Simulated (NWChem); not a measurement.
A series in which one site is exchanged, each optimised at PBE0/def2-SVP with NWChem, gas phase unless a solvent is named. This build's default masses of Se (78.918 u) and Br (79.917 u) are each other's, which moves their modes by up to 0.6 %.

A: CB(Br)Br (CH3BBr2; site = Br)
B: CBBr (CH4BBr; site = H)
C: CB(Cl)Br (CH$_{3}$BBrCl; site = Cl)

**Question.** Rank them by lowest singlet excitation, B3LYP/def2-SVPD, TDA (eV), lowest first.

**Answer.** B (4.84), A (4.94), C (5.24)
